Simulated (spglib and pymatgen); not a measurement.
# Pm2S3 in R-3c

Space group R-3c, hexagonal axes (No. 167); a = b = 7.123 Å, c = 18.818 Å, α = β = 90.00°, γ = 120.00°

```csv
atom,site,symmetry,x,y,z
Pm,12c,3.,0.0000,0.0000,0.1468
S,18e,.2,0.2970,0.2970,0.7500
```

**Question.** Describe the stacking of atomic layers parallel to (110) and the surface mesh of an ideal cut.

**Answer.** Surface mesh 7.501 Å × 10.344 Å, angle 94.1°, area 77.39 Å². The stacking repeats (up to a lateral shift) every 3.562 Å. Layers (atoms within 0.1 Å grouped), per mesh:

| layer | height (Å) | atoms | formal charge | gap to next (Å) |
|---|---|---|---|---|
| 1 | 0.00 | S2 | -4 | 0.39 |
| 2 | 0.39 | S | -2 | 0.67 |
| 3 | 1.06 | S | -2 | 0.39 |
| 4 | 1.45 | S2 | -4 | 1.06 |
| 5 | 2.50 | Pm4 | +12 | 1.06 |

With formal charges Pm +3, S -2: the layers are charged, but a repeat unit that starts at layer 3 has no dipole, Tasker type II (non-polar for that cut).

The structure is the DFT-relaxed one (GGA, GGA+U or r2SCAN) of Materials Project entry mp-863259. By spglib and pymatgen, symprec 0.01 Å.
